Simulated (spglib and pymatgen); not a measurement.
Space group Cmcm (No. 63); a = 3.753 Å, b = 14.109 Å, c = 9.807 Å, α = 90.00°, β = 90.00°, γ = 90.00°

| atom | site | symmetry | x | y | z |
|---|---|---|---|---|---|
| K | 4c | m2m | 0.0000 | 0.7450 | 0.2500 |
| Zr | 4a | 2/m.. | 0.0000 | 0.0000 | 0.0000 |
| Cu | 4c | m2m | 0.0000 | 0.4665 | 0.2500 |
| S | 4c | m2m | 0.0000 | 0.0636 | 0.2500 |
| S | 8f | m.. | 0.0000 | 0.3791 | 0.0549 |

List the spots of the zero-order Laue zone for the beam along [211].

one of each Friedel pair, out to 0.76 1/Å (kinematic intensities, thin crystal, no double diffraction; above 0.5 % of the strongest):

| hkl | g (1/Å) | d (Å) | I (%) |
|---|---|---|---|
| 0 2 -2 | 0.248 | 4.026 | 34 |
| 1 -3 1 | 0.356 | 2.811 | 100 |
| 1 1 -3 | 0.412 | 2.428 | 21 |
| 0 4 -4 | 0.497 | 2.013 | 57 |
| 1 -5 3 | 0.539 | 1.856 | 16 |
| 2 -2 -2 | 0.588 | 1.701 | 4.9 |
| 2 -4 0 | 0.604 | 1.657 | 11 |
| 1 3 -5 | 0.613 | 1.631 | 59 |
| 2 0 -4 | 0.671 | 1.490 | 83 |
| 2 -6 2 | 0.712 | 1.405 | 21 |
| 0 6 -6 | 0.745 | 1.342 | 23 |
| 1 -7 5 | 0.760 | 1.316 | 3.2 |

Structure: Materials Project mp-9317, relaxed with DFT. Worked out with spglib and pymatgen to 0.01 Å.
